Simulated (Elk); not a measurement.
A self-consistent single point of CsCl (P4mm, 2 atoms in the cell) with Elk.

Method: PBE, all-electron FP-LAPW, Elk's shipped species files, APW+lo basis with extra local orbitals in Elk.

```yaml
crystal:
  lattice:
    - [4.14060, 0.00000, 0.00000]
    - [0.00000, 4.14060, 0.00000]
    - [0.00000, 0.00000, 4.14060]
  atoms:
    - { symbol: Cs, position: [0.00000, 0.00000, 0.01208] }
    - { symbol: Cl, position: [0.50000, 0.50000, 0.50000] }
```

Reference input (self-consistent single point, DFT, PBE, all-electron FP-LAPW, Elk's shipped species files, APW+lo basis with extra local orbitals): xctype = 20; rgkmax = 8; swidth = 0.000734986 Ha; ngridk = 3 3 3; gmaxvr = 16 1/bohr; nxlo = 2; lorbcnd = true; lmaxi = 2; maxscl = 100. This run's input differs from it in these lines:

```diff
@@ -24,2 +24,8 @@
 
+epspot
+  3.7e-16
+
+epsengy
+  3.7e-14
+
 maxscl
```

The program printed (abridged):

```
│ Self-consistent loop started │
│ Loop number : 1 │
 total energy                :     -8258.45851651
│ Loop number : 2 │
 total energy                :     -8258.43709921
RMS change in Kohn-Sham potential (target) :   0.2937946997     (  0.3700000000E-15)
Absolute change in total energy (target)   :   0.2141730328E-01 (  0.3700000000E-13)
│ Loop number : 3 │
 total energy                :     -8257.93919834
RMS change in Kohn-Sham potential (target) :   0.2661918965     (  0.3700000000E-15)
Absolute change in total energy (target)   :   0.5032551915     (  0.3700000000E-13)
│ Loop number : 4 │
   [... lines left out ...]
Absolute change in total energy (target)   :   0.6330446922E-07 (  0.3700000000E-13)
│ Loop number : 98 │
 total energy                :     -8252.05643563
RMS change in Kohn-Sham potential (target) :   0.2203076022E-08 (  0.3700000000E-15)
Absolute change in total energy (target)   :   0.6417212717E-07 (  0.3700000000E-13)
│ Loop number : 99 │
 total energy                :     -8252.05643567
RMS change in Kohn-Sham potential (target) :   0.2237430839E-08 (  0.3700000000E-15)
Absolute change in total energy (target)   :   0.2177876013E-07 (  0.3700000000E-13)
│ Loop number : 100 │
Reached self-consistent loops maximum

Energies :
 Fermi                       :     0.795470104203E-01
 total energy                :     -8252.05643561

Density of states at Fermi energy :   0.1360744712E-06
 (states/Hartree/unit cell)

Estimated indirect band gap :   0.1907167694
 from k-point      1 to k-point      1
Estimated direct band gap   :   0.1907167694
 at k-point      1

Charges :
 core                        :    46.00000000
 valence                     :    26.00000000
 interstitial                :    3.313629785
 muffin-tins (core leakage)
  species :    1 (Cs)
   atom    1                 :    53.02774501     (  0.1224697628E-04)
  species :    2 (Cl)
   atom    1                 :    15.65862520     (  0.1533891136E-04)
 total in muffin-tins        :    68.68637022
 total calculated charge     :    71.99668346
 total charge                :    72.00000000
 error                       :   0.3316541917E-02

│ Self-consistent loop stopped │
```

The run ended unconverged after 100 iterations. 

The starting cell has typed, rounded lattice constants, without a prior relaxation at this level. Its lattice was rescaled by up to half a per cent. One atom was moved a little off its site on purpose. Values depend on the basis (sphere radii, cutoffs, local orbitals), which need not be converged.

Cost on one core of a shared machine: roughly 70 s.
